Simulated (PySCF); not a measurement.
Gas-phase reaction: H2Te + 2 CH3C(CH3)2CH3 → Te(CH3)2 + 2 C4H10 (n-butane)

Method: PySCF energies (xtb for GFN2) plus ideal-gas RRHO corrections (1 bar). S°(298 K) at PBE0/def2-TZVP differs from the NASA 1993 table for C4H10 (n-butane) (-9 J/mol/K); whether the harmonic model or the table's entry is off was not settled. † marks an energy on the PBE0/def2-TZVP geometry and frequencies; other levels use their own. MP2 freezes the core. All species are closed-shell singlets. Te: scalar-relativistic def2 core potential, no spin-orbit coupling. MP2 isn't extrapolated to the basis-set limit; its ΔH°(298 K) is 75.7 kJ in def2-SVP and 42.0 kJ in def2-TZVPP. The harmonic model lacks anharmonicity and excited electronic states, which grow with temperature; levels with a mode under 35 cm⁻¹ are left out. Internal rotation in CH3C(CH3)2CH3, C4H10 (n-butane) is treated as a harmonic vibration of one conformer, which makes the entropy rough. Soft modes under 120 cm⁻¹ make the harmonic entropy rough for Te(CH3)2.

```tsv
level	ΔE electronic, kJ	ΔH°(298 K), kJ	ΔS°(298 K), J/K	ΔG°(800 K), kJ
BLYP/def2-TZVP†	-19	-1	76	-59
GFN2-xTB	93	110	72	55
HF/def2-TZVP†	-1	18	76	-40
MP2/def2-TZVPP†	23	42	76	-16
PBE/def2-SVP	14	32	78	-28
PBE/def2-TZVP†	-4	14	76	-44
PBE0/def2-SVP†	22	40	76	-18
PBE0/def2-TZVP	3	21	76	-37
ωB97M-V/def2-TZVP†	22	40	76	-18
ωB97X-V/def2-TZVP†	19	38	76	-20
```
ΔH° is lowest at BLYP/def2-TZVP† and highest at GFN2-xTB. No reference value is set beside these.
